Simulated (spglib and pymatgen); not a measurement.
A powder of Tb2NiSb4 is tetragonal.

Simulated powder pattern, Co Kα, λ = 1.79026 Å (kinematic, ideal powder, no thermal factors, no anomalous dispersion; the 18 strongest lines at most, above 1 %, up to 2θ = 90°):

```json
[
 {"2θ (°)": "26.39", "I/Imax (%)": "19"},
 {"2θ (°)": "32.73", "I/Imax (%)": "18"},
 {"2θ (°)": "33.24", "I/Imax (%)": "22"},
 {"2θ (°)": "34.12", "I/Imax (%)": "13"},
 {"2θ (°)": "35.94", "I/Imax (%)": "51"},
 {"2θ (°)": "40.96", "I/Imax (%)": "100"},
 {"2θ (°)": "41.38", "I/Imax (%)": "56"},
 {"2θ (°)": "49.03", "I/Imax (%)": "58"},
 {"2θ (°)": "60.52", "I/Imax (%)": "16"},
 {"2θ (°)": "62.65", "I/Imax (%)": "17"},
 {"2θ (°)": "66.04", "I/Imax (%)": "29"},
 {"2θ (°)": "68.60", "I/Imax (%)": "7.6"},
 {"2θ (°)": "71.85", "I/Imax (%)": "19"},
 {"2θ (°)": "74.96", "I/Imax (%)": "7.7"},
 {"2θ (°)": "80.01", "I/Imax (%)": "12"},
 {"2θ (°)": "83.04", "I/Imax (%)": "9.9"},
 {"2θ (°)": "83.39", "I/Imax (%)": "16"},
 {"2θ (°)": "86.18", "I/Imax (%)": "25"}
]
```

**Question.** Assign Miller indices and find the cell.

**Answer.** Centring P, a = b = 4.315 Å, c = 9.389 Å, α = β = γ = 90.00°. Lines: 26.39° (101), 32.73° (102), 33.24° (003), 34.12° (110), 35.94° (111), 40.96° (112), 41.38° (103), 49.03° (200), 60.52° (203), 62.65° (105), 66.04° (213), 68.60° (204), 71.85° (220), 74.96° (106), 80.01° (116), 83.04° (311), 83.39° (215), 86.18° (312). The structure behind the pattern has space group P-4m2 (No. 115); the lines alone need not fix it.

Coordinates from mp-1217712 of the Materials Project (computed, not measured). Analysis: spglib and pymatgen, 0.01 Å.
